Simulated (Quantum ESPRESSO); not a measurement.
**Input and output of a self-consistent single point for CuAu (P4/mmm, 2 atoms in the cell) (Quantum ESPRESSO)**

Method: PBE, PSlibrary PAW (PBE) pseudopotentials (plane waves; Quantum ESPRESSO).

Input as run:

```fortran
&control
   calculation = 'scf'
   prefix = 'cuau'
   outdir = './tmp/'
   pseudo_dir = './'
   tprnfor = .true.
   tstress = .true.
/
&system
   ibrav = 0
   nat = 2
   ntyp = 2
   ecutwfc = 50
   ecutrho = 450
   occupations = 'smearing'
   smearing = 'gaussian'
   degauss = 0.019992
/
&electrons
   conv_thr = 1e-10
/
ATOMIC_SPECIES
Cu    63.5460  Cu.pbe-dn-kjpaw_psl.1.0.0.UPF
Au   196.9666  Au.pbe-n-kjpaw_psl.1.0.0.UPF
ATOMIC_POSITIONS bohr
Cu    0.000000000    0.000000000    0.000000000
Au    2.645616574    2.645616574    3.467647439
K_POINTS automatic
12 12 10  0 0 0
CELL_PARAMETERS angstrom
   2.800000000     0.000000000     0.000000000
   0.000000000     2.800000000     0.000000000
   0.000000000     0.000000000     3.670000000
```

Log, with long lists cut:

```
     file Cu.pbe-dn-kjpaw_psl.1.0.0.UPF: wavefunction(s)  4S 3D renormalized
     file Au.pbe-n-kjpaw_psl.1.0.0.UPF: wavefunction(s)  6S 5D renormalized
     Message from routine setup:
     using ibrav=0 with symmetry is DISCOURAGED, use correct ibrav instead
     G-vector sticks info
     --------------------
     sticks:   dense  smooth     PW     G-vecs:    dense   smooth      PW
     Sum         997     437    145                31371     9259    1689

     bravais-lattice index     =            0
     lattice parameter (alat)  =       5.2912  a.u.
     unit-cell volume          =     194.1685 (a.u.)^3
     number of atoms/cell      =            2
     number of atomic types    =            2
     number of electrons       =        22.00
     number of Kohn-Sham states=           15
     kinetic-energy cutoff     =      50.0000  Ry
     charge density cutoff     =     450.0000  Ry
     scf convergence threshold =      1.0E-10
     mixing beta               =       0.7000
     number of iterations used =            8  plain     mixing
     Exchange-correlation= SLA  PW   PBX  PBC
                           (   1   4   3   4   0   0   0)

     crystal axes: (cart. coord. in units of alat)
               a(1) = (   1.000000   0.000000   0.000000 )
               a(2) = (   0.000000   1.000000   0.000000 )
               a(3) = (   0.000000   0.000000   1.310714 )

     reciprocal axes: (cart. coord. in units 2 pi/alat)
               b(1) = (  1.000000  0.000000  0.000000 )
               b(2) = (  0.000000  1.000000  0.000000 )
               b(3) = (  0.000000  0.000000  0.762943 )

     ./Cu.pbe-dn-kjpaw_psl.1.0.0.UPF
     Pseudo is Projector augmented-wave + core cor, Zval = 11.0
     Shape of augmentation charge: PSQ
     Using radial grid of 1199 points,  6 beta functions with:
     Q(r) pseudized with 0 coefficients

     ./Au.pbe-n-kjpaw_psl.1.0.0.UPF
     Pseudo is Projector augmented-wave + core cor, Zval = 11.0
     Shape of augmentation charge: PSQ
     Using radial grid of 1279 points,  6 beta functions with:
     Q(r) pseudized with 0 coefficients

     atomic species   valence    mass     pseudopotential
     Cu               11.00    63.54600     Cu( 1.00)
     Au               11.00   196.96660     Au( 1.00)

     16 Sym. Ops., with inversion, found

   Cartesian axes

     site n.     atom                  positions (alat units)
         1        Cu     tau(   1) = (   0.0000000   0.0000000   0.0000000  )
         2        Au     tau(   2) = (   0.5000000   0.5000000   0.6553571  )

     number of k points=   168  Gaussian smearing, width (Ry)=  0.0200

     Number of k-points >= 100: set verbosity='high' to print them.

     Dense  grid:    31371 G-vectors     FFT dimensions: (  36,  36,  48)

     Smooth grid:     9259 G-vectors     FFT dimensions: (  24,  24,  32)

     Initial potential from superposition of free atoms

     starting charge      21.9997, renormalised to      22.0000

     Self-consistent Calculation

     iteration #  1     ecut=    50.00 Ry     beta= 0.70
     Davidson diagonalization with overlap
     ethr =  1.00E-02,  avg # of iterations =  4.1

     Threshold (ethr) on eigenvalues was too large:
     Diagonalizing with lowered threshold

     Davidson diagonalization with overlap
     ethr =  8.25E-04,  avg # of iterations =  2.0

     total energy              =    -988.12527266 Ry
     estimated scf accuracy    <       0.20343217 Ry

     iteration #  2     ecut=    50.00 Ry     beta= 0.70
     Davidson diagonalization with overlap
     ethr =  9.25E-04,  avg # of iterations =  3.1

     total energy              =    -988.04212742 Ry
     estimated scf accuracy    <       1.07515510 Ry

     iteration #  3     ecut=    50.00 Ry     beta= 0.70
     Davidson diagonalization with overlap
     ethr =  9.25E-04,  avg # of iterations =  2.0

     total energy              =    -988.22158620 Ry
     estimated scf accuracy    <       0.14079700 Ry

   [... 7 blocks of this kind left out ...]

     iteration # 11     ecut=    50.00 Ry     beta= 0.70
     Davidson diagonalization with overlap
     ethr =  9.14E-12,  avg # of iterations =  6.5

     total energy              =    -988.24067421 Ry
     estimated scf accuracy    <          1.2E-09 Ry

     iteration # 12     ecut=    50.00 Ry     beta= 0.70
     Davidson diagonalization with overlap
     ethr =  5.55E-12,  avg # of iterations =  2.2

     End of self-consistent calculation

     Number of k-points >= 100: set verbosity='high' to print the bands.

     the Fermi energy is    14.7814 ev

!    total energy              =    -988.24067421 Ry
     estimated scf accuracy    <          3.8E-12 Ry
     smearing contrib. (-TS)   =      -0.00157605 Ry
     internal energy E=F+TS    =    -988.23909816 Ry

     The total energy is F=E-TS. E is the sum of the following terms:
     one-electron contribution =     -17.00013597 Ry
     hartree contribution      =      39.96905987 Ry
     xc contribution           =     -76.77941288 Ry
     ewald contribution        =    -152.07204444 Ry
     one-center paw contrib.   =    -782.35656474 Ry

     convergence has been achieved in  12 iterations

     Forces acting on atoms (cartesian axes, Ry/au):

     atom    1 type  1   force =     0.00000000    0.00000000    0.00000000
     atom    2 type  2   force =     0.00000000    0.00000000    0.00000000

     Total force =     0.000000     Total SCF correction =     0.000000

          total   stress  (Ry/bohr**3)                   (kbar)     P=       66.92
   0.00049758   0.00000000   0.00000000           73.20        0.00        0.00
   0.00000000   0.00049758   0.00000000            0.00       73.20        0.00
   0.00000000   0.00000000   0.00036955            0.00        0.00       54.36

   JOB DONE.
```

The run converged in 12 iterations.

The starting cell has typed, rounded lattice constants, without a prior relaxation at this level. Spin polarisation is off. With a pressure of about 7 GPa the cell is away from its equilibrium volume at this level.

Cost on one core of a shared machine: roughly 40 s.
